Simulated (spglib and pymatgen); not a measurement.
```
Ba2Ca3Tl2(CuO3)4
1.0
   -1.95765     1.95765    21.90624
    1.95765    -1.95765    21.90624
    1.95765     1.95765   -21.90624
Ba Ca Tl Cu O
2 3 2 4 12
Direct
  0.84530   0.84530   0.00000
  0.15470   0.15470   0.00000
  0.07410   0.07410   0.00000
  0.92590   0.92590   0.00000
  0.00000   0.00000   0.00000
  0.72380   0.72380   0.00000
  0.27620   0.27620   0.00000
  0.39120   0.39120   0.00000
  0.60880   0.60880   0.00000
  0.53720   0.53720   0.00000
  0.46280   0.46280   0.00000
  0.96320   0.46320   0.50000
  0.03680   0.53680   0.50000
  0.46320   0.96320   0.50000
  0.53680   0.03680   0.50000
  0.67590   0.67590   0.00000
  0.32410   0.32410   0.00000
  0.60960   0.10960   0.50000
  0.39040   0.89040   0.50000
  0.10960   0.60960   0.50000
  0.89040   0.39040   0.50000
  0.25000   0.75000   0.50000
  0.75000   0.25000   0.50000
```

Question: Compute the reciprocal basis b1, b2, b3 (a_i·b_j = 2π δ_ij).

Answer: rows in 1/Å:
```
0.0000  1.6048  0.1434
1.6048  0.0000  0.1434
1.6048  1.6048  0.0000
```

Zone volume 0.7387 Å⁻³.

Question: How many irreducible k-points remain of a Γ-centred 16×16×16 mesh, with time reversal?

Answer: 349 of 4096.

Structure: Materials Project mp-556574, relaxed with DFT. (spglib and pymatgen; tolerance 0.01 Å.)
